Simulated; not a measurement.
Pair distribution function (O-Ti) of TiO2, cell Ti24O48, brought to this temperature after a much hotter stage [in the run: it was liquid; mean temperature 2244 K (target 2290 K); density 2.99 g/cm³, volume +42 % from the start crystal's; mean pressure 2.1 GPa against a target of 0; Γ point only, which a denser mesh shifts by 0.0 GPa in pressure and 0.02 eV/Å in forces], from MD at 2244 K. These are PBE (plane waves, PAW) values and carry that method's errors. Volume per atom 14.80 Å³, mean pressure 2.1 GPa.

| r (Å) | g(r) |
|---|---|
| 1.10 | 0.00 |
| 1.18 | 0.00 |
| 1.26 | 0.00 |
| 1.34 | 0.00 |
| 1.42 | 0.00 |
| 1.50 | 0.00 |
| 1.58 | 0.35 |
| 1.66 | 1.74 |
| 1.74 | 4.69 |
| 1.82 | 5.72 |
| 1.90 | 5.03 |
| 1.98 | 3.46 |
| 2.06 | 2.36 |
| 2.14 | 1.45 |
| 2.22 | 0.94 |
| 2.30 | 0.69 |
| 2.38 | 0.47 |
| 2.46 | 0.42 |
| 2.54 | 0.28 |
| 2.62 | 0.28 |
| 2.70 | 0.27 |
| 2.78 | 0.30 |
| 2.86 | 0.26 |
| 2.94 | 0.30 |
| 3.02 | 0.32 |
| 3.10 | 0.39 |
| 3.18 | 0.41 |
| 3.26 | 0.53 |
| 3.34 | 0.59 |
| 3.42 | 0.67 |
| 3.50 | 0.77 |
| 3.58 | 0.85 |
| 3.66 | 0.89 |
| 3.74 | 1.01 |
| 3.82 | 1.09 |
| 3.90 | 1.13 |
| 3.98 | 1.24 |
| 4.06 | 1.29 |
| 4.14 | 1.36 |
| 4.22 | 1.40 |
| 4.30 | 1.45 |
| 4.38 | 1.41 |
| 4.46 | 1.44 |
| 4.54 | 1.35 |
| 4.62 | 1.33 |
| 4.70 | 1.24 |
| 4.78 | 1.14 |
| 4.86 | 1.08 |
| 4.94 | 0.99 |

**Question.** From these data, give where the first shell ends and the number of neighbours in it.

**Answer.** first minimum near 2.7 Å (g down to about 0.26); 2.4 Ti round each O and 4.9 O round each Ti in the shell, from n = 4πρ∫r²g(r)dr.
